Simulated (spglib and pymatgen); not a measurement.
## Ce$_{2}$SiSeO$_{4}$: one structure

```cif
data_Ce8O16Se4Si4
_chemical_formula_sum 'Ce8 Si4 Se4 O16'
_space_group_name_H-M_alt 'Pbcm'
_space_group_IT_number 57
_space_group_name_Hall '-P 2c 2b'
_cell_length_a 6.28539
_cell_length_b 7.26030
_cell_length_c 11.17910
_cell_angle_alpha 90.000
_cell_angle_beta 90.000
_cell_angle_gamma 90.000
loop_
_atom_site_label
_atom_site_type_symbol
_atom_site_symmetry_multiplicity
_atom_site_Wyckoff_symbol
_atom_site_fract_x
_atom_site_fract_y
_atom_site_fract_z
_atom_site_occupancy
Ce1 Ce 4 d 0.13222 0.03447 0.25000 1
Ce2 Ce 4 c 0.60746 0.25000 0.00000 1
Si1 Si 4 c 0.11296 0.25000 0.00000 1
Se1 Se 4 d 0.42418 0.38916 0.25000 1
O1 O 8 e 0.04678 0.76554 0.11732 1
O2 O 8 e 0.27006 0.07514 0.03160 1
```

Compute the powder pattern for Cu Kα1 radiation (λ = 1.54056 Å).

Simulated powder pattern, Cu Kα1, λ = 1.54056 Å (kinematic, ideal powder, no thermal factors, no anomalous dispersion; the 30 strongest lines at most, above 1 %, up to 2θ = 90°):

| 2θ (°) | d (Å) | I/Imax (%) | hkl |
|---|---|---|---|
| 20.29 | 4.373 | 36 | (111) |
| 21.25 | 4.177 | 29 | (102) |
| 24.57 | 3.620 | 35 | (112) |
| 28.37 | 3.144 | 19 | (120) |
| 29.31 | 3.044 | 100 | (022) |
| 29.49 | 3.026 | 25 | (121) |
| 30.98 | 2.884 | 17 | (210) |
| 32.00 | 2.795 | 66 | (004) |
| 32.02 | 2.793 | 64 | (211) |
| 34.98 | 2.563 | 43 | (212) |
| 37.40 | 2.403 | 17 | (123) |
| 39.48 | 2.281 | 37 | (213) |
| 39.88 | 2.258 | 21 | (130) |
| 40.72 | 2.214 | 9.4 | (131) |
| 43.28 | 2.089 | 28 | (124)+(204) |
| 45.14 | 2.007 | 19 | (214) |
| 46.24 | 1.962 | 11 | (302) |
| 48.00 | 1.894 | 20 | (312) |
| 50.26 | 1.814 | 20 | (232) |
| 51.69 | 1.767 | 15 | (215) |
| 52.02 | 1.757 | 14 | (134) |
| 55.13 | 1.665 | 17 | (142) |
| 55.38 | 1.658 | 17 | (026) |
| 58.97 | 1.565 | 10 | (216) |
| 66.90 | 1.397 | 9.1 | (008) |
| 66.92 | 1.397 | 8.0 | (217) |
| 66.96 | 1.396 | 19 | (422) |
| 68.44 | 1.370 | 9.7 | (404) |
| 80.50 | 1.192 | 13 | (254) |
| 84.98 | 1.140 | 9.7 | (426) |

Coordinates from mp-542664 of the Materials Project (computed, not measured). Worked out with spglib and pymatgen to 0.01 Å.
